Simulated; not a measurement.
# The Al2Se2 bilayer (AB) between two gates, part 2 of 3

Aim: screening and gap of the neutral Al2Se2 bilayer (AB) between oppositely charged gates.

Plane-wave DFT, PBE-D3(BJ), built-in PAW (the session's first sound run).

So far. Step 2 (Relaxing the slab): The lattice constant a goes from 3.806 to 3.733 Å.

## 3. Gated layer, displacement field 0, start network

The slab is cut off from its images along the normal. Two sheets of opposite charge stand for the gates, so the stack stays neutral in a displacement field; barriers ahead of the sheets keep electrons from leaking to them. The uncharged case sets the zero.

The cell differs from the one that the last finished run ended in (c 55.381 → 55.258 Å).

input.yaml

```yaml
crystal:
  lattice:
    - [3.7326293787, 0.0, 0.0]
    - [-1.8663146894, 3.2325518649, 0.0]
    - [0.0, 0.0, 55.2579597996]
  atoms:
    - { symbol: Se, position: [0.3333333333, 0.6666666667, 0.3818454405] }
    - { symbol: Al, position: [0.0, 0.0, 0.4031025194] }
    - { symbol: Al, position: [0.0, 0.0, 0.4494952598] }
    - { symbol: Se, position: [0.3333333333, 0.6666666667, 0.470704292] }
    - { symbol: Se, position: [0.6666666667, 0.3333333333, 0.5292955922] }
    - { symbol: Al, position: [0.3333333333, 0.6666666667, 0.5505100226] }
    - { symbol: Al, position: [0.3333333333, 0.6666666667, 0.5968976446] }
    - { symbol: Se, position: [0.6666666667, 0.3333333333, 0.6181545595] }
  periodic: [true, true, false]
  symmetry: { detect: true }
kpoints:
  mp_grid: { grid: [24, 24, 1] }
  band_path:
    path: [[0, 0, 0], [0.5, 0, 0], [0.33333333, 0.33333333, 0], [0, 0, 0]]
    npoints: 16
hamiltonian:
  xc: pbe
  dispersion: d3bj
scf:
  occupations: { method: fermi_dirac, width: 0.02585 }
  convergence: { dr2_threshold: 1.0e-10 }
output:
  forces: true
  eigenvalues: true
  dos: { projected: true, e_range: [-3, 3], de: 0.01 }
  write_potential: true
  write_density: true
  volumetric_format: npy
  elf: true
external_charges:
  - { charge: 0, barrier: 10, axis: 3, height: 37.658, sigma: 0.25 }
  - { charge: 0, barrier: 10, axis: 3, height: 17.6, sigma: 0.25 }
```

The run is started by

```bash
> dft run input.yaml --threads 4 --pin off --max-ram 8192MiB --backend cpu --events-out ev --progress --plain --runs-dir out
```

Numbers of over 12 decimals in the logs are rounded to 6 here.

Log:

```text
[...]
Crystal: 8 atoms, lattice volume = 666.738 Å³
Basis set: ecut = 420 eV, 13073 PW (Γ), exchange–correlation on 50×50×750 points (8 copies of the dense FFT grid, shifted against one another)
Bands: 46, of which v1, the nominal top of the filled ones, is band 38 counted from 1 (37 counted from 0)
Symmetry: 6 space group operations
[...]
k-points: 61 of 576 (time reversal used)
[...]
SCF iter   1: F=—  HF=-24034.013865 eV  |F-HF|=—  |Δ(HF+E_count)|=         —  Δρ=1.09e-3  dr2=2.68e-2  ethr=1.77e-3  ⟨swp⟩=15.0  Hψ=17898  notcnv=0  defer=20
[...]
SCF iter  11: F=-24034.005268 eV  HF=-24034.005268 eV  |F-HF|=3.34e-9  |Δ(HF+E_count)|=  5.89e-10  Δρ=7.60e-8  dr2=7.38e-11  ethr=1.00e-12  ⟨swp⟩=21.1  Hψ=24413  notcnv=0
SCF 1 converged in 11 iterations: F = -24034.005268 eV  dr2 = 7.38e-11
[...]
NSCF: frozen V_eff on 49 k-points
WARN: The output density's exchange-correlation potential varies sharply where the density is thin. Do not read a vacuum level from v_tot or v_xc, or from such a field of the output density. On a cell that repeats whose density bears no net charge and no dipole along the vacuum's axis use v_es (v_loc + v_h of the components); under efield.dipole_correction with no amplitude use v_es + v_field, which holds any externa [...]
SCF converged after 11 iterations
Free energy (F): -24034.005268 eV
[...]
Internal energy: -24034.005268 eV  (E = F + TS)
E sigma→0 (E₀):  -24034.005268 eV
Fermi energy:    -4.697226 eV
[...]
--- Forces (eV/Å), atoms and charges each counted from 1 ---
  atom   1  Se     0.00000000    -0.00000000     0.00532941
  atom   2  Al    -0.00000000     0.00000000     0.00173005
  atom   3  Al    -0.00000000     0.00000000     0.00014607
  atom   4  Se     0.00000000     0.00000000     0.00017346
  atom   5  Se     0.00000000     0.00000000    -0.00017492
  atom   6  Al    -0.00000000     0.00000000    -0.00012312
  atom   7  Al    -0.00000000     0.00000000    -0.00175990
  atom   8  Se     0.00000000    -0.00000000    -0.00532151
  external charge   1     0.00000000     0.00000000     0.00748569
  external charge   2     0.00000000     0.00000000    -0.00748455
  max |Σ_I F_I| component, the external charges' with the atoms': 6.79e-7 eV/Å
--- Band table (eV; the first three rows and the last of 61) ---
  k-point 0: bands = [... 34 lower, -6.4523, -6.4523, -6.3076, -5.5898, -2.9329, -2.5510, -2.1778, -2.1382, ... 4 higher]
  k-point 1: bands = [... 34 lower, -6.5062, -6.4761, -6.2219, -5.5735, -2.7992, -2.4337, -2.0553, -2.0154, ... 4 higher]
  k-point 2: bands = [... 34 lower, -6.5798, -6.5445, -6.1375, -5.5503, -2.4750, -2.1504, -1.7804, -1.7419, ... 4 higher]
  k-point 60: bands = [... 34 lower, -7.3516, -7.3122, -6.7985, -6.7465, -3.7884, -3.7649, -1.7967, -1.6380, ... 4 higher]
```

Run time: 2.7 min. Hardware: 4 threads of Intel Xeon at 2.50GHz (Skylake/Cascade Lake), shared host; peak memory 2.1 GiB; 10 min of CPU time.

Numbers from this step:

```
gap on the k-mesh                                                                   : 1.645 eV
gap along the path                                                                  : 1.645 eV
smallest direct gap along the path                                                  : 2.513 eV
gap, the smaller of path and mesh                                                   : 1.645 eV
potential beyond the upper barrier and gate, less the barrier, from the Fermi level : 4.697 eV
```

Running mean over a fixed 2.5 Å (it still follows the layers) of the planar mean; beyond a gate it holds the 10 eV model barrier. The electron's electrostatic potential energy less the Fermi level by z:

```csv
z (Å),electron's electrostatic potential energy less the Fermi level (eV)
4,14.7
5,14.7
6,14.7
7,14.7
8,14.7
9,14.7
10,14.7
11,14.7
12,14.7
13,14.7
14,14.7
15,14.7
16,14.7
17,12.1
18,8.08
19,4.39
20,1.27
21,-2.84
22,-4.02
23,-1.64
24,-1.46
25,-3.83
26,-3.23
27,0.515
28,1.14
29,-2.40
30,-4.23
31,-1.98
32,-1.29
33,-3.49
34,-3.61
35,0.210
36,3.71
37,7.03
38,11.1
39,14.4
40,14.7
41,14.7
42,14.7
43,14.7
44,14.7
45,14.7
46,14.7
47,14.7
48,14.7
49,14.7
50,14.7
51,14.7
```

The density of states has structure finer than the step of the table below, so its rows give means over 0.2 eV, whole bins alone (the curve runs from -3 to 2.79 eV). Peaks (eV: height): -2.91: 11.3, -2.74: 12.5, -2.61: 11.3, -2.04: 10.6, -1.29: 10.2, -0.85: 11.4, 1.21: 5.88.

The density of states by energy, zero at the Fermi level of the run, which the smearing sets inside the gap; means over each step:

| energy (eV) | density of states (states/eV a cell) |
| --- | --- |
| -2.8 | 9.93 |
| -2.6 | 7.18 |
| -2.4 | 3.16 |
| -2.2 | 3.02 |
| -2.0 | 7.22 |
| -1.8 | 3.70 |
| -1.6 | 2.50 |
| -1.4 | 4.28 |
| -1.2 | 2.63 |
| -1.0 | 1.42 |
| -0.8 | 1.67 |
| -0.6 | 0 |
| -0.4 | 0 |
| -0.2 | 0 |
| 0.0 | 0 |
| 0.2 | 0 |
| 0.4 | 0 |
| 0.6 | 0 |
| 0.8 | 0.466 |
| 1.0 | 2.74 |
| 1.2 | 4.55 |
| 1.4 | 2.64 |
| 1.6 | 1.89 |
| 1.8 | 1.56 |
| 2.0 | 1.76 |
| 2.2 | 2.60 |
| 2.4 | 2.78 |
| 2.6 | 3.48 |

Projected DOS per atom over height of the atomic layer and energy from the Fermi level. Layers: Se Al Al Se Se Al Al Se from below.

Ten even steps from '0' (0.00 states/eV) to '9' (2.12 states/eV), each cell a mean:
```
13311321
02200220
01100110
01100110
01100110
12211221
12211221
00000000
00000000
00000000
00000000
00000000
00000000
00000000
00011000
21122112
11111111
22222222
32233223
30022003
71178116
91188119
```
Columns: height of the atomic layer (Å) from 21.1 to 34.2 (not evenly spaced); rows upwards: energy from the Fermi level (eV) from -2.98 to 2.77.

Electronic bands along the path, in eV, zero at the Fermi level of the run, which the smearing sets inside the gap:

| point | band 35 | band 36 | band 37 | band 38 | band 39 | band 40 | band 41 | band 42 |
| --- | --- | --- | --- | --- | --- | --- | --- | --- |
| Γ | -1.76 | -1.76 | -1.61 | -0.89 | 1.76 | 2.15 | 2.52 | 2.56 |
| halfway | -2.42 | -2.36 | -1.30 | -1.03 | 1.77 | 1.92 | 2.74 | 2.82 |
| M | -2.84 | -2.77 | -2.14 | -2.05 | 0.80 | 0.96 | 1.97 | 2.06 |
| halfway | -2.82 | -2.63 | -2.05 | -2.03 | 1.18 | 1.22 | 2.63 | 2.86 |
| K | -2.65 | -2.62 | -2.10 | -2.05 | 0.91 | 0.93 | 2.90 | 3.06 |
| halfway | -2.97 | -2.93 | -1.27 | -1.11 | 2.20 | 2.26 | 3.27 | 3.44 |
| Γ | -1.76 | -1.76 | -1.61 | -0.89 | 1.76 | 2.15 | 2.52 | 2.56 |

ELF in the ca plane at fractional y = 0.667, with atoms of Se and Al within 0.2 Å of it. It is the smooth field of the valence electrons, not physical close to the nuclei.

Ten even steps from '0' (0.00) to '9' (0.88), each cell a mean:
```
00000000000000000012345544577534554320014777
00000000000000000000123334688533332100015787
00000000000000000123456544566435665431014677
00000000000000013578888863333346888875102467
00000000000000246899888863111247888898400135
00000000000001358998547863100147864699710013
00000000000001368998326763000147741599710012
00000000000001258999657863100147865799610013
00000000000000136899888863111247888998300235
00000000000000013567888753344346888774102567
```
Columns run along c (16.0 Å, from fractional 0.25 to 0.54 of the cell), rows up along a (3.7 Å). Atoms in or near the plane, at fractional coordinates: Se at (0.38, 0.33), Se at (0.47, 0.33).

Electrostatic potential energy in the ca plane at fractional y = 0.667, with atoms of Se and Al within 0.2 Å of it. With pseudopotentials it is smooth inside the atoms' cores, unlike the true potential.

Ten even steps from '0' (-23 eV) to '9' (10 eV), each cell a mean:
```
99999999999876666666655444565544455666666554
99999999999876666666654434555543455666666543
99999999999876666666555444565544455666666554
99999999999876666665334555666555443456666655
99999999999877666641001456666665300025666665
99999999999877666620220156666664012104666664
99999999999877666510330156666664023203666654
99999999999877666630110256666664002104666664
99999999999877666652001456666655300035666665
99999999999876666665444555566555444456666655
```
Columns run along c (16.0 Å, from fractional 0.25 to 0.54 of the cell; values clipped at the 3rd and 97th percentile), rows up along a (3.7 Å). Atoms in or near the plane, at fractional coordinates: Se at (0.38, 0.33), Se at (0.47, 0.33).

Valence density in the ca plane at fractional y = 0.667, with atoms of Se and Al within 0.2 Å of it. It is the smooth field of the valence electrons, not physical close to the nuclei.

Values in e/Å³, 6 rows by 16 columns, each cell a mean:
```
 0  0  0  0  0  0  0  0  0  0  0  0  0  0  0  0
 0  0  0  0  0  0  0  0  0  0  0  0  0  0  0  0
 0  0  0  0  0  0  0  1  0  0  0  0  1  0  0  0
 0  0  0  0  0  0  0 15  2  0  0  1 15  1  0  0
 0  0  0  0  0  0  0  8  1  0  0  0  9  1  0  0
 0  0  0  0  0  0  0  1  0  0  0  0  1  0  0  0
```
Columns run along c (16.0 Å, from fractional 0.25 to 0.54 of the cell), rows up along a (3.7 Å). Atoms in or near the plane, at fractional coordinates: Se at (0.38, 0.33), Se at (0.47, 0.33).

The gap, the smaller of path and mesh, is 1.645 eV.

## 4. Gated layer, displacement field 0.905 V/nm

Changes to input.yaml since step 3:

```diff
@@ -30,3 +30,2 @@
   eigenvalues: true
-  dos: { projected: true, e_range: [-3, 3], de: 0.01 }
   write_potential: true
@@ -34,5 +33,6 @@
   volumetric_format: npy
-  elf: true
 external_charges:
   - { charge: 0, barrier: 10, axis: 3, height: 37.658, sigma: 0.25 }
+  - { charge: -0.006033, axis: 3, height: 39.158, sigma: 0.5 }
   - { charge: 0, barrier: 10, axis: 3, height: 17.6, sigma: 0.25 }
+  - { charge: 0.006033, axis: 3, height: 16.1, sigma: 0.5 }
```

Log:

```text
[...]
Crystal: 8 atoms, lattice volume = 666.738 Å³
Basis set: ecut = 420 eV, 13073 PW (Γ), exchange–correlation on 50×50×750 points (8 copies of the dense FFT grid, shifted against one another)
Bands: 46, of which v1, the nominal top of the filled ones, is band 38 counted from 1 (37 counted from 0)
Symmetry: 6 space group operations
[...]
k-points: 61 of 576 (time reversal used)
[...]
SCF iter   1: F=—  HF=-24034.611202 eV  |F-HF|=—  |Δ(HF+E_count)|=         —  Δρ=1.81e-2  dr2=2.61e0  ethr=3.10e-3  ⟨swp⟩=14.2  Hψ=17390  notcnv=0
[...]
SCF iter  14: F=-24034.002787 eV  HF=-24034.002787 eV  |F-HF|=2.91e-10  |Δ(HF+E_count)|=   1.46e-9  Δρ=4.14e-8  dr2=2.77e-11  ethr=1.00e-12  ⟨swp⟩=24.8  Hψ=23516  notcnv=0
SCF 1 converged in 14 iterations: F = -24034.002787 eV  dr2 = 2.77e-11
[...]
SCF converged after 14 iterations
Free energy (F): -24034.002787 eV
[...]
Internal energy: -24034.002787 eV  (E = F + TS)
E sigma→0 (E₀):  -24034.002787 eV
Fermi energy:    -4.706521 eV
[...]
--- Forces (eV/Å), atoms and charges each counted from 1 ---
  atom   1  Se     0.00000000    -0.00000000    -0.01043818
  atom   2  Al    -0.00000000     0.00000000     0.01768596
  atom   3  Al     0.00000000    -0.00000000     0.01494363
  atom   4  Se     0.00000000     0.00000000    -0.01436910
  atom   5  Se     0.00000000     0.00000000    -0.01558981
  atom   6  Al    -0.00000000     0.00000000     0.01482232
  atom   7  Al    -0.00000000     0.00000000     0.01438361
  atom   8  Se     0.00000000    -0.00000000    -0.02057938
  external charge   1     0.00000000     0.00000000     0.00707012
  external charge   2     0.00000000     0.00000000    -0.00027309
  external charge   3     0.00000000     0.00000000    -0.00792799
  external charge   4     0.00000000     0.00000000     0.00027273
  max |Σ_I F_I| component, the external charges' with the atoms': 8.21e-7 eV/Å
--- Band table (eV; the first three rows and the last of 61) ---
  k-point 0: bands = [... 34 lower, -6.3917, -6.3917, -6.3138, -5.5842, -2.9460, -2.5409, -2.2230, -2.0923, ... 4 higher]
  k-point 1: bands = [... 34 lower, -6.5020, -6.4169, -6.2270, -5.5677, -2.8129, -2.4230, -2.1007, -1.9694, ... 4 higher]
  k-point 2: bands = [... 34 lower, -6.5734, -6.4889, -6.1436, -5.5441, -2.4902, -2.1382, -1.8267, -1.6951, ... 4 higher]
  k-point 60: bands = [... 34 lower, -7.4147, -7.2451, -6.8637, -6.6887, -3.8296, -3.7249, -1.8194, -1.6598, ... 4 higher]
```

It took 2.7 min on 4 threads; peak memory 1.8 GiB.

This step gave:

```
gap on the k-mesh                                                                   : 1.612 eV
gap along the path                                                                  : 1.612 eV
smallest direct gap along the path                                                  : 2.472 eV
gap, the smaller of path and mesh                                                   : 1.612 eV
potential beyond the upper barrier and gate, less the barrier, from the Fermi level : 5.143 eV
```

Electronic bands along the path, in eV, zero at the Fermi level of the run, which the smearing sets inside the gap:

```csv
point,band 35,band 36,band 37,band 38,band 39,band 40,band 41,band 42
Γ,-1.69,-1.69,-1.61,-0.88,1.76,2.17,2.48,2.61
halfway,-2.40,-2.31,-1.30,-1.00,1.75,1.95,2.72,2.86
M,-2.80,-2.76,-2.14,-2.03,0.78,0.99,1.99,2.06
halfway,-2.82,-2.61,-2.08,-1.97,1.14,1.28,2.62,2.89
K,-2.71,-2.54,-2.16,-1.98,0.88,0.98,2.89,3.05
halfway,-2.93,-2.90,-1.28,-1.08,2.17,2.31,3.26,3.44
Γ,-1.69,-1.69,-1.61,-0.88,1.76,2.17,2.48,2.61
```

The gap, the smaller of path and mesh, is 1.612 eV.

## 5. Gated layer, displacement field 1.81 V/nm

Changes to input.yaml since step 4:

```diff
@@ -35,4 +35,4 @@
   - { charge: 0, barrier: 10, axis: 3, height: 37.658, sigma: 0.25 }
-  - { charge: -0.006033, axis: 3, height: 39.158, sigma: 0.5 }
+  - { charge: -0.012066, axis: 3, height: 39.158, sigma: 0.5 }
   - { charge: 0, barrier: 10, axis: 3, height: 17.6, sigma: 0.25 }
-  - { charge: 0.006033, axis: 3, height: 16.1, sigma: 0.5 }
+  - { charge: 0.012066, axis: 3, height: 16.1, sigma: 0.5 }
```

Log:

```text
[...]
Crystal: 8 atoms, lattice volume = 666.738 Å³
Basis set: ecut = 420 eV, 13073 PW (Γ), exchange–correlation on 50×50×750 points (8 copies of the dense FFT grid, shifted against one another)
Bands: 46, of which v1, the nominal top of the filled ones, is band 38 counted from 1 (37 counted from 0)
Symmetry: 6 space group operations
[...]
k-points: 61 of 576 (time reversal used)
[...]
--- Band table (eV; the first three rows and the last of 61) ---
  k-point 0: bands = [... 34 lower, -6.3314, -6.3110, -6.3110, -5.5688, -2.9800, -2.5185, -2.2796, -2.0303, ... 4 higher]
  k-point 1: bands = [... 34 lower, -6.4527, -6.3366, -6.2419, -5.5514, -2.8482, -2.3990, -2.1579, -1.9073, ... 4 higher]
  k-point 2: bands = [... 34 lower, -6.5402, -6.4096, -6.1617, -5.5263, -2.5288, -2.1111, -1.8847, -1.6328, ... 4 higher]
  k-point 60: bands = [... 34 lower, -7.4779, -7.1769, -6.9298, -6.6303, -3.8954, -3.6627, -1.8556, -1.7188, ... 4 higher]
[key lines of the parts left out:]
SCF converged after 14 iterations
Free energy (F): -24033.995345 eV
Fermi energy:    -4.721364 eV
```

Wall time 3 min (4 threads); peak memory 1.8 GiB; 12 min of CPU time.

The gap, the smaller of path and mesh, is 1.542 eV.

## 6. Gated layer, displacement field 2.71 V/nm

Changes to input.yaml since step 5:

```diff
@@ -35,4 +35,4 @@
   - { charge: 0, barrier: 10, axis: 3, height: 37.658, sigma: 0.25 }
-  - { charge: -0.012066, axis: 3, height: 39.158, sigma: 0.5 }
+  - { charge: -0.018099, axis: 3, height: 39.158, sigma: 0.5 }
   - { charge: 0, barrier: 10, axis: 3, height: 17.6, sigma: 0.25 }
-  - { charge: 0.012066, axis: 3, height: 16.1, sigma: 0.5 }
+  - { charge: 0.018099, axis: 3, height: 16.1, sigma: 0.5 }
```

Log:

```text
[...]
Crystal: 8 atoms, lattice volume = 666.738 Å³
Basis set: ecut = 420 eV, 13073 PW (Γ), exchange–correlation on 50×50×750 points (8 copies of the dense FFT grid, shifted against one another)
Bands: 46, of which v1, the nominal top of the filled ones, is band 38 counted from 1 (37 counted from 0)
Symmetry: 6 space group operations
[...]
k-points: 61 of 576 (time reversal used)
[...]
--- Band table (eV; the first three rows and the last of 61) ---
  k-point 0: bands = [... 34 lower, -6.3590, -6.2289, -6.2289, -5.5450, -3.0288, -2.4938, -2.3296, -1.9663, ... 4 higher]
  k-point 1: bands = [... 34 lower, -6.3708, -6.2640, -6.2546, -5.5263, -2.8985, -2.3721, -2.2090, -1.8433, ... 4 higher]
  k-point 2: bands = [... 34 lower, -6.5022, -6.3280, -6.1896, -5.4989, -2.5827, -2.0812, -1.9364, -1.5688, ... 4 higher]
  k-point 60: bands = [... 34 lower, -7.5408, -7.1080, -6.9966, -6.5719, -3.9621, -3.6019, -1.9015, -1.7801, ... 4 higher]
[key lines of the parts left out:]
SCF converged after 14 iterations
Free energy (F): -24033.982944 eV
Fermi energy:    -4.735465 eV
```

Wall time 3.1 min (4 threads); peak memory 1.8 GiB; 12 min of CPU time.

The gap, the smaller of path and mesh, is 1.452 eV.

[end of part 2 of 3]

[Logs are printed without paths, hosts, clocks, repeated set-up lines and the standing remarks that a program may print on its own settings, such as how far it seeks lower states.]

[Hosts, paths, dates, database ids (printed as entryN), source tags and the programs' standing remarks are cut or masked in the printed files.]

[Maps of the electrostatic potential energy from the program leave out the sawtooth potential of an applied field or a dipole correction, so their vacuum need not be flat; planar profiles and work functions include it.]

[The density of states shown here was stored with 400 of the rows of the run's finer table, so its peaks can read low, often by over a quarter, or be missed, and its means over a window can be off by a tenth or more.]
